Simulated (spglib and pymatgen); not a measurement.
```cif
data_H4Cl2O4Tm2
_chemical_formula_sum 'Tm2 H4 Cl2 O4'
_space_group_name_H-M_alt 'P21/m'
_space_group_IT_number 11
_space_group_name_Hall '-P 2yb'
_cell_length_a 6.18774
_cell_length_b 3.54845
_cell_length_c 6.63499
_cell_angle_alpha 90.000
_cell_angle_beta 105.383
_cell_angle_gamma 90.000
loop_
_space_group_symop_operation_xyz
  'x, y, z'
  '-x, -y, -z'
  '-x, y+1/2, -z'
  'x, -y+1/2, z'
loop_
_atom_site_label
_atom_site_type_symbol
_atom_site_symmetry_multiplicity
_atom_site_Wyckoff_symbol
_atom_site_fract_x
_atom_site_fract_y
_atom_site_fract_z
_atom_site_occupancy
Tm1 Tm 2 e 0.28167 0.75000 0.10904 1
H1 H 2 e 0.12661 0.25000 0.76882 1
H2 H 2 e 0.64297 0.25000 0.30177 1
Cl1 Cl 2 e 0.22956 0.25000 0.42203 1
O1 O 2 e 0.10589 0.25000 0.90962 1
O2 O 2 e 0.54728 0.25000 0.15881 1
```

Q: List the strongest reflections for neutron radiation (λ = 1.5401 Å).

A: Simulated powder pattern, neutron, λ = 1.5401 Å (kinematic, ideal powder, no thermal factors, coherent scattering alone; the 30 strongest lines at most, above 1 %, up to 2θ = 90°):

```tsv
2θ (°)	I/Imax (%)	hkl
13.83	31	(001)
17.41	42	(-1 0 1)
22.90	60	(101)
27.86	42	(002)
30.68	56	(-1 1 1)
34.21	60	(111)
35.14	23	(102)
35.24	23	(-2 0 2)
37.82	36	(012)
37.86	67	(-1 1 2)
40.95	29	(-1 0 3)
44.72	24	(211)
48.61	31	(-1 1 3)
51.21	100	(-3 1 1)
51.45	33	(020)
53.79	98	(212)
54.01	43	(-3 0 3)
57.01	23	(121)
57.56	31	(004)
59.51	22	(022)
63.76	73	(014)
63.85	48	(-2 1 4)
67.75	25	(-1 2 3)
73.08	22	(303)
77.82	51	(-3 2 3)
80.82	40	(024)
82.60	41	(-3 1 5)
82.74	26	(-5 1 1)
84.83	23	(420)
88.78	22	(-2 0 6)
```

The structure is the DFT-relaxed one (GGA, GGA+U or r2SCAN) of Materials Project entry mp-1102060. Analysis: spglib and pymatgen, 0.01 Å.
